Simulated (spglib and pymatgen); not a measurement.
Given:

```yaml
crystal:
  lattice:
    - [5.53444, 0.00000, 0.00000]
    - [0.00000, 5.53444, 0.00000]
    - [0.00000, 0.00000, 3.94175]
  atoms:
    - { symbol: Al, position: [0.00000, 0.50000, 0.50000] }
    - { symbol: Al, position: [0.50000, 0.00000, 0.50000] }
    - { symbol: Pt, position: [0.76309, 0.26309, 0.00000] }
    - { symbol: Pt, position: [0.23691, 0.73691, 0.00000] }
    - { symbol: Pt, position: [0.73691, 0.76309, 0.00000] }
    - { symbol: Pt, position: [0.26309, 0.23691, 0.00000] }
    - { symbol: Pt, position: [0.50000, 0.50000, 0.50000] }
    - { symbol: Pt, position: [0.00000, 0.00000, 0.50000] }
```

Problem. Find the space group, the conventional cell and the occupied Wyckoff positions.

Solution. Tetragonal, point group 4/mmm, Pearson symbol tP8; the primitive cell holds 8 atoms. Sites, in one of the equivalent choices of origin:

Space group P4/mbm (No. 127); a = b = 5.5344 Å, c = 3.9417 Å, α = β = γ = 90.00°

| atom | site | symmetry | x | y | z |
|---|---|---|---|---|---|
| Al | 2c | m.mm | 0.0000 | 0.5000 | 0.5000 |
| Pt | 4g | m.2m | 0.2631 | 0.2369 | 0.0000 |
| Pt | 2b | 4/m.. | 0.5000 | 0.5000 | 0.5000 |

The structure is the DFT-relaxed one (GGA, GGA+U or r2SCAN) of Materials Project entry mp-1079182. (spglib and pymatgen; tolerance 0.01 Å.)
